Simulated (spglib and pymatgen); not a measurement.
```cif
data_Ge6Pr2Rh2
_chemical_formula_sum 'Pr2 Ge6 Rh2'
_space_group_name_H-M_alt 'I4mm'
_space_group_IT_number 107
_space_group_name_Hall 'I 4 -2'
_cell_length_a 4.41524
_cell_length_b 4.41524
_cell_length_c 10.05126
_cell_angle_alpha 90.000
_cell_angle_beta 90.000
_cell_angle_gamma 90.000
loop_
_atom_site_label
_atom_site_type_symbol
_atom_site_symmetry_multiplicity
_atom_site_Wyckoff_symbol
_atom_site_fract_x
_atom_site_fract_y
_atom_site_fract_z
_atom_site_occupancy
Pr1 Pr 2 a 0.00000 0.00000 0.00220 1
Ge1 Ge 4 b 0.00000 0.50000 0.23936 1
Ge2 Ge 2 a 0.00000 0.00000 0.58037 1
Rh1 Rh 2 a 0.00000 0.00000 0.34210 1
```

### Question
Describe the stacking of atomic layers parallel to (001) and the surface mesh of an ideal cut.

### Answer
Surface mesh 4.415 Å × 4.415 Å, angle 90.0°, area 19.49 Å². The stacking repeats (up to a lateral shift) every 5.026 Å. Layers (atoms within 0.1 Å grouped), per mesh:

```csv
layer,height (Å),atoms,gap to next (Å)
1,0.00,Pr,0.79
2,0.79,Ge,1.60
3,2.38,Ge2,1.03
4,3.42,Rh,1.61
```

The structure is the DFT-relaxed one (GGA, GGA+U or r2SCAN) of Materials Project entry mp-13072. Analysis: spglib and pymatgen, 0.01 Å.
